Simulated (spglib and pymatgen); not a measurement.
Space group Fm-3m (No. 225); a = 8.8606 Å, b = 8.8606 Å, c = 8.8606 Å, α = 90.00°, β = 90.00°, γ = 90.00°

| atom | site | symmetry | x | y | z |
|---|---|---|---|---|---|
| Rb | 8c | -43m | 0.2500 | 0.2500 | 0.2500 |
| Na | 4b | m-3m | 0.5000 | 0.5000 | 0.5000 |
| In | 4a | m-3m | 0.0000 | 0.0000 | 0.0000 |
| F | 24e | 4m.m | 0.0000 | 0.0000 | 0.2383 |

Do the factor-group analysis of the Γ-point phonons.

Point group m-3m, 10 atoms in the primitive cell, 30 modes. Γ = A1g + Eg + T1g + 2T2g + 5T1u + T2u. Acoustic: T1u. IR active: 4T1u. Raman active: A1g + Eg + 2T2g. Silent: T1g + T2u. (Labels as in phonopy's character tables, standard setting.)

The structure is the DFT-relaxed one (GGA, GGA+U or r2SCAN) of Materials Project entry mp-989578. (spglib and pymatgen; tolerance 0.01 Å.)
